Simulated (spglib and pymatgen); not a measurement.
# K3Tm(PO4)2 structure problem

Space group P2₁/m (No. 11); a = 7.453 Å, b = 5.652 Å, c = 9.385 Å, α = 90.00°, β = 90.99°, γ = 90.00°

```csv
atom,site,symmetry,x,y,z
K,2e,m,0.2056,0.2500,0.0807
K,2e,m,0.6368,0.2500,0.4127
K,2e,m,0.5030,0.7500,0.1926
Tm,2e,m,0.0078,0.7500,0.2870
P,2e,m,0.1844,0.2500,0.4282
P,2e,m,0.7736,0.2500,0.0911
O,2e,m,0.0167,0.7500,0.5341
O,2e,m,0.2879,0.2500,0.5742
O,4f,1,0.2328,0.0251,0.3396
O,4f,1,0.8519,0.0247,0.1670
O,2e,m,0.1688,0.7500,0.0683
O,2e,m,0.5683,0.2500,0.1028
```

Primitive lattice vectors (Å):
```
 7.4527   0.0000   0.0000
 0.0000   5.6518   0.0000
-0.1623   0.0000   9.3841
```

Task: Compute the reciprocal basis b1, b2, b3 (a_i·b_j = 2π δ_ij).

Result: rows in 1/Å:
```
0.8431  0.0000  0.0146
0.0000  1.1117  0.0000
0.0000  0.0000  0.6696
```

Zone volume 0.6276 Å⁻³.

Task: How many irreducible k-points remain of a Γ-centred 6×8×5 mesh, with time reversal?

Result: 80 of 240.

The structure is the DFT-relaxed one (GGA, GGA+U or r2SCAN) of Materials Project entry mp-1192398. By spglib and pymatgen, symprec 0.01 Å.
